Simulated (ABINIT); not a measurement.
A relaxation of the atoms of MoSi2 (I4mm, 3 atoms in the cell) with ABINIT.

Method of the run: PBE, norm-conserving pseudopotentials (PseudoDojo nc-sr-05 PBE standard) (plane waves; ABINIT).

This input was run:

```
# MoSi2, PseudoDojo nc-sr-05 PBE standard
pp_dirpath "./"
pseudos "Si.upf, Mo.upf"
acell 3*1.0
rprim
        -3.0178453779    3.0178453779    7.3800891640
         3.0178453779   -3.0178453779    7.3800891640
         3.0178453779    3.0178453779   -7.3800891640
natom 3
ntypat 2
znucl 14 42
typat 1 1 2
xred
         0.6842040000    0.6842040000    0.0000000000
         0.3350000000    0.3350000000    0.0000000000
         0.0000000000    0.0000000000    0.0000000000
ecut 40 Ha
occopt 7
tsmear 0.1 eV
nband 16
kptopt 1
ngkpt 7 7 7
nshiftk 1
shiftk 0 0 0
nstep 80
tolvrs 1.0e-11
ionmov 3
ntime 40
tolmxf 0.00389
prtwf 0
prtden 0
prtvol 1
enunit 2
```

Output (repeated stretches shortened):

```
--- !BeginCycle
solver: {iscf: 7, nstep: 80, nline: 4, wfoptalg: 0, }
tolerances: {tolvrs: 1.00E-11, }
...

     iter   Etot(hartree)      deltaE(h)  residm     vres2
 ETOT  1  -78.634284966147    -7.863E+01 7.649E-02 1.354E+03
 ETOT  2  -78.447594094875     1.867E-01 4.732E-02 4.375E+03
 ETOT  3  -78.789397770080    -3.418E-01 1.195E-02 5.952E+00
 ETOT  4  -78.789997341122    -5.996E-04 6.128E-03 1.626E-01
 ETOT  5  -78.790007347256    -1.001E-05 1.468E-03 2.352E-02
   [... 2 lines left out ...]
 ETOT  8  -78.790008967810    -1.830E-10 2.712E-03 6.008E-07
 ETOT  9  -78.790008967862    -5.264E-11 1.455E-03 7.384E-09
 ETOT 10  -78.790008967860     1.918E-12 1.006E-03 1.058E-11
 ETOT 11  -78.790008967860     4.832E-13 4.200E-04 2.222E-13
 At SCF step   11       vres2   =  2.22E-13 < tolvrs=  1.00E-11 =>converged.

 Cartesian components of stress tensor (hartree/bohr^3)
  sigma(1 1)= -1.49512762E-04  sigma(3 2)=  0.00000000E+00
  sigma(2 2)= -1.49512762E-04  sigma(3 1)=  0.00000000E+00
  sigma(3 3)= -2.30642120E-04  sigma(2 1)=  0.00000000E+00

---OUTPUT-----------------------------------------------------------------------

 Cartesian coordinates (xcart) [bohr]
  0.00000000000000E+00  0.00000000000000E+00  1.00989730527309E+01
  0.00000000000000E+00  0.00000000000000E+00  4.94465973988000E+00
  0.00000000000000E+00  0.00000000000000E+00  0.00000000000000E+00
 Reduced coordinates (xred)
  6.84204000000000E-01  6.84204000000000E-01  0.00000000000000E+00
  3.35000000000000E-01  3.35000000000000E-01  0.00000000000000E+00
   [... lines left out ...]
 At Broyd/MD step   3, gradients are converged :
 Fermi (or HOMO) energy (hartree) =   0.46976   Average Vxc (hartree)=  -0.45661
 Fermi (or HOMO) energy (eV) =  12.78287   Average Vxc (eV)= -12.42500
total_energy        : -7.87954361933591E+01
   [... lines left out ...]
     2        0.005775007586      0.005775007586      0.000000000000
     3        0.006876756136      0.006876756136      0.000000000000

-Cartesian components of stress tensor (GPa)         [Pressure=  4.8607E+00 GPa]
- sigma(1 1)= -4.54261700E+00  sigma(3 2)=  0.00000000E+00
- sigma(2 2)= -4.54261700E+00  sigma(3 1)=  0.00000000E+00
- sigma(3 3)= -5.49677547E+00  sigma(2 1)=  0.00000000E+00

 Calculation completed.
```

The run converged. 

Summary of the result:
- Free energy E − TS: -2144.13 eV
- Fermi level (on the code's own zero): 12.78 eV
- Pressure: 4.86 GPa
- Largest force (vector length): 0.076 eV/Å
- Relaxation steps: 3

The starting cell has typed, rounded lattice constants, without a prior relaxation at this level. Its lattice was rescaled by up to half a per cent. For this run, on top of that: one atom moved by 0.15 angstrom. Spin polarisation is off. The relaxation keeps the symmetry of its start, so its end need not be a minimum.

Cost on one core of a shared machine: roughly 10 min.
